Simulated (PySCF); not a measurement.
Gas-phase reaction: Al(OH)₃ + 3 N = AlOH + NH₂ + 2 NO

Energies from PySCF (xtb for GFN2), thermal terms from the rigid-rotor harmonic-oscillator model, ideal gas at 1 bar. S°(298 K) at PBE0/def2-TZVP differs from the NASA 1993 table for AlOH (+24 J/mol/K); whether the harmonic model or the table's entry is off was not settled. † marks an energy on the PBE0/def2-TZVP geometry and frequencies; other levels use their own. CCSD(T) freezes the core. Open shells (unrestricted): N (multiplicity 4), NH₂ (multiplicity 2), NO (multiplicity 2, electronic degeneracy 4); the rest are closed-shell singlets. GFN2 has no spin-polarisation term. Spin-orbit splitting is ignored; it lowers the true energy and changes the entropy of NO. Al(OH)₃: computed as isolated molecules; such fragments, hydroxides, amides, oligomers or adducts are transient or little studied in the gas. CCSD(T) isn't extrapolated to the basis-set limit; its ΔH°(298 K) is -194.6 kJ in def2-SVP and -186.0 kJ in def2-TZVPP. The harmonic model lacks anharmonicity and excited electronic states, which grow with temperature; levels with a mode under 35 cm⁻¹ are left out. Soft modes under 120 cm⁻¹ make the harmonic entropy rough for AlOH.

ΔH° and ΔS° at 298 K: BLYP/def2-TZVP† -419 kJ, 93 J/K; CCSD(T)/def2-SVP† -195 kJ, 93 J/K; GFN2-xTB -884 kJ, 67 J/K; PBE0/def2-QZVP† -295 kJ, 93 J/K; PBE0/def2-TZVP -301 kJ, 93 J/K.

Task: With the heat capacities included, give log10 K (1 bar) at 1000, 1200, 1400, 2000, 2500 K from BLYP/def2-TZVP†, CCSD(T)/def2-SVP†, GFN2-xTB, PBE0/def2-QZVP†, PBE0/def2-TZVP.

Result: 
```
T (K)  BLYP/def2-TZVP†  CCSD(T)/def2-SVP†  GFN2-xTB  PBE0/def2-QZVP†  PBE0/def2-TZVP
-----  ---------------  -----------------  --------  ---------------  --------------
1000              26.0               14.3      48.7             19.5            19.9
1200              22.2               12.4      40.8             16.8            17.0
1400              19.4               11.0      35.1             14.8            15.0
2000              14.3                8.4      24.7             11.0            11.2
2500              11.8                7.1      19.8              9.2             9.3
```
